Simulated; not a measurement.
System: In2Se3 (layers cut from the bulk crystal).

The cell holds 5 atoms: 3 Se and 2 In. Cell: a = 3.964 Å, b = 3.965 Å, c = 36.100 Å, α = 90.0°, β = 90.0°, γ = 120.0°. It derives from In2Se3. Vacuum lies along c.

```xyz
5
Lattice="3.9643 0.0008 0.0000 -1.9830 3.4330 0.0000 0.0000 0.0000 36.1000" Properties=species:S:1:pos:R:3
Se    0.0045    2.2978   14.8330
In    1.9869    1.1538   16.1879
Se    0.0053    0.0091   18.0500
In    0.0050    2.2983   19.9121
Se    1.9874    1.1542   21.2670
```

The structure was relaxed with PBE-D3(BJ). In the band run's own cell and settings the largest force is 0.10 eV/Å. The runs that relaxed it are not among those shown. PAW set soft_2, made with PBE.

Gaps computed with an electronic-structure code without a self-energy: PBE 0.46 eV.

What gap should G0W0 on PBE give (6×6×1 mesh, 798 empty bands, screening to 80 eV, default PAW files)?

About 1.03 eV: on its mesh the run moves the gap from 0.47 eV by +0.57 eV. Bands and cutoff are finite, so the gap is not at the basis limit. The miss can reach some tenths of an eV and take either sign; the mesh is an error of its own. The mesh in the plane is coarse for a sheet; gap and any exciton binding can still move on denser ones. The many-body steps are scalar-relativistic: spin-orbit coupling is not in them.

Wall times in the study that this comes from, which may hold more runs than are used here (PBE, In2Se3, 5 atoms, k-mesh 6×6×1, cutoff 420 eV), all on 1 × NVIDIA H100 80GB HBM3 (shared by up to 6 runs) with 3 threads of AMD EPYC 7R13 (Zen 3), shared host:

| run | empty bands | screening cutoff | frequencies | wall time |
| --- | --- | --- | --- | --- |
| SCF and bands | – | – | – | 14 s |
| G0W0 | 798 | 80 eV | contour deformation | 4.3 min |

[Paths, hosts, dates, memory and timing lines, banners, echoed tables and standing remarks are left out of the program output.]

[Logs are printed without paths, hosts, clocks, repeated set-up lines and the standing remarks that a program may print on its own settings, such as how far it seeks lower states.]

[Runs of the session that timed out or met a known fault of the program may be left out.]

[Cells called generated may have been cut or substituted from an entry of the Crystallography Open Database or the Materials Project.]

[Hosts, paths, dates, database ids (printed as entryN), source tags and the programs' standing remarks are cut or masked in the printed files.]
